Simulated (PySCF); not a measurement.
Gas-phase reaction: 2 GaNH2 + H2 → 2 GaH + 2 NH2

Energies from PySCF (xtb for GFN2), thermal terms from the rigid-rotor harmonic-oscillator model, ideal gas at 1 bar. † marks an energy on the PBE0/def2-TZVP geometry and frequencies; other levels use their own. MP2 and CCSD(T) freeze the core. 6-31G* has spherical d functions here. Open shells (unrestricted): NH2 (multiplicity 2); the rest are closed-shell singlets. GFN2 has no spin-polarisation term. B3LYP is the form with VWN-RPA correlation. Ga: all electrons, no relativistic terms. GaNH2, GaH: computed as isolated molecules; such fragments, hydroxides, amides, oligomers or adducts are transient or little studied in the gas. MP2 isn't extrapolated to the basis-set limit. CCSD(T) isn't extrapolated to the basis-set limit.

| level | ΔH°(298 K), kJ |
|---|---|
| B3LYP/def2-TZVP† | 577 |
| CCSD(T)/def2-TZVPP† | ___ |
| GFN2-xTB | ___ |
| HF/6-31G* | 373 |
| MP2/def2-SVP† | 622 |
| PBE/def2-TZVP† | ___ |
| PBE0/def2-SVP† | 593 |
| PBE0/def2-TZVP | ___ |
| r2SCAN/def2-TZVP† | 594 |
| ωB97M-V/def2-TZVP† | 605 |
| ωB97X-V/def2-TZVP† | 598 |

Question: What belongs in the gaps?

Answer: 
- CCSD(T)/def2-TZVPP†, ΔH°(298 K), kJ: 594
- GFN2-xTB, ΔH°(298 K), kJ: 751
- PBE/def2-TZVP†, ΔH°(298 K), kJ: 612
- PBE0/def2-TZVP, ΔH°(298 K), kJ: 588
